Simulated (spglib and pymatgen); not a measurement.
## Y$_{3}$Rh: a form to analyse

Space group Pnma (No. 62); a = 7.1552 Å, b = 9.5939 Å, c = 6.3600 Å, α = β = γ = 90.00°

```csv
atom,site,symmetry,x,y,z
Y,4c,.m.,0.0390,0.2500,0.6402
Y,8d,1,0.1725,0.0649,0.1751
Rh,4c,.m.,0.3812,0.2500,0.4442
```

Task: Which lines does a powder of this crystal give with Ag Kα radiation (λ = 0.560885 Å)?

Result: Simulated powder pattern, Ag Kα, λ = 0.560885 Å (kinematic, ideal powder, no thermal factors, no anomalous dispersion; the 30 strongest lines at most, above 1 %, up to 2θ = 30°):

| 2θ (°) | d (Å) | I/Imax (%) | hkl |
|---|---|---|---|
| 6.70 | 4.797 | 19 | (020) |
| 6.76 | 4.754 | 22 | (101) |
| 7.55 | 4.259 | 30 | (111) |
| 10.85 | 2.965 | 39 | (211) |
| 11.08 | 2.906 | 22 | (102) |
| 11.22 | 2.868 | 50 | (220) |
| 11.27 | 2.857 | 68 | (031) |
| 11.57 | 2.781 | 100 | (112) |
| 12.13 | 2.653 | 74 | (131) |
| 12.15 | 2.650 | 31 | (022) |
| 12.32 | 2.614 | 82 | (221) |
| 12.96 | 2.485 | 36 | (122) |
| 13.43 | 2.398 | 22 | (040) |
| 13.51 | 2.384 | 52 | (230) |
| 13.96 | 2.307 | 35 | (212) |
| 14.43 | 2.233 | 38 | (301)+(231) |
| 14.82 | 2.175 | 28 | (311) |
| 17.24 | 1.872 | 40 | (123)+(312) |
| 18.75 | 1.722 | 23 | (401) |
| 18.82 | 1.715 | 18 | (133) |
| 19.71 | 1.639 | 23 | (332) |
| 19.76 | 1.634 | 25 | (251)+(341) |
| 20.17 | 1.601 | 32 | (152) |
| 20.20 | 1.599 | 23 | (060) |
| 20.39 | 1.585 | 18 | (303)+(233) |
| 20.70 | 1.561 | 18 | (430) |
| 20.82 | 1.552 | 20 | (104) |
| 21.65 | 1.493 | 18 | (252)+(342) |
| 25.74 | 1.259 | 15 | (522) |
| 26.52 | 1.222 | 22 | (334) |

Structure: Materials Project mp-1207780, relaxed with DFT. By spglib and pymatgen, symprec 0.01 Å.
